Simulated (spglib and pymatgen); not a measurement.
An unreduced description of a crystal follows.

```
Cs3SnTe3
1.0
   -7.65798    -7.31578   -10.38327
    0.00000   -14.63155     0.00000
   -1.22477    14.63155    10.38327
Cs Sn Te
12 4 12
Direct
  0.31300   0.07214   0.74927
  0.74840   0.77314   0.24727
  0.56180   0.97684   0.44477
  0.74840   0.79144   0.74727
  0.18380   0.18434   0.24527
  0.18380   0.63274   0.74527
  0.93500   0.39524   0.04977
  0.31300   0.62374   0.24927
  0.74840   0.48334   0.74727
  0.93500   0.27964   0.54977
  0.74840   0.46504   0.24727
  0.56180   0.86124   0.94477
  0.10080   0.00084   0.30427
  0.10080   0.01724   0.80427
  0.39600   0.23924   0.19027
  0.39600   0.25564   0.69027
  0.98540   0.83884   0.25677
  0.90840   0.91314   0.73277
  0.51140   0.41764   0.73777
  0.12160   0.77064   0.06017
  0.58840   0.10214   0.76177
  0.37520   0.48584   0.93437
  0.90840   0.15434   0.23277
  0.37520   0.51804   0.43437
  0.58840   0.34334   0.26177
  0.51140   0.05684   0.23777
  0.12160   0.73844   0.56017
  0.98540   0.19964   0.75677
```

Q: What is the symmetry of this crystal? Give space group, standard cell and sites.

A: Monoclinic, point group 2/m, Pearson symbol mS56; the primitive cell holds 28 atoms. Sites, in one of the equivalent choices of origin:

Space group C2/c (No. 15); a = 17.765 Å, b = 14.632 Å, c = 10.455 Å, α = γ = 90.00°, β = 96.73°

```tsv
atom	site	symmetry	x	y	z
Cs	4e	2	0.0000	0.3949	0.2500
Cs	4e	2	0.0000	0.0868	0.2500
Cs	8f	1	0.0933	0.6922	0.1341
Cs	8f	1	0.2177	0.0258	0.6874
Sn	8f	1	0.1762	0.2582	0.0454
Te	8f	1	0.1866	0.2339	0.3103
Te	8f	1	0.4200	0.3706	0.0755
Te	8f	1	0.3815	0.0696	0.0225
```

Structure: Materials Project mp-1193021, relaxed with DFT. (spglib and pymatgen; tolerance 0.01 Å.)
